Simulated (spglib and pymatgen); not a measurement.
Simulated powder pattern, Cu Kα1, λ = 1.54056 Å (kinematic, ideal powder, no thermal factors, no anomalous dispersion; the 14 strongest lines at most, above 1 %, up to 2θ = 90°):

```
2θ (°)  I/Imax (%)
------  ----------
27.56           51
28.16           25
31.97           51
33.02          100
34.17           48
48.34           14
49.47           23
50.85           16
52.30           14
53.01           23
56.89           37
58.23           15
67.99           12
82.07          8.7
```

Q: To which candidate does the pattern belong?
(A) BaYFe4O7, I-4 (No. 82), a = b = 6.3319 Å, c = 9.3548 Å, α = β = γ = 90.00°
(B) Y2FeSbO7, Imma (No. 74), a = 7.2906 Å, b = 7.3591 Å, c = 10.3153 Å, α = β = γ = 90.00°
(C) Y2CrFeO6, P2₁/c (No. 14), a = 5.2696 Å, b = 5.5738 Å, c = 9.2272 Å, α = γ = 90.00°, β = 124.75°
(D) BaYMn2O5, P4/nmm, origin choice 1 (No. 129), a = b = 5.6162 Å, c = 7.8015 Å, α = β = γ = 90.00°

A: A, BaYFe4O7, I-4 (No. 82), a = b = 6.3319 Å, c = 9.3548 Å, α = β = γ = 90.00°

Other candidates: Y2CrFeO6, DFT-relaxed, Materials Project mp-1216153; Y2FeSbO7, DFT-relaxed, Materials Project mp-1216121; BaYMn2O5, DFT-relaxed, Materials Project mp-1182186.

Coordinates from mp-1105068 of the Materials Project (computed, not measured). Worked out with spglib and pymatgen to 0.01 Å.
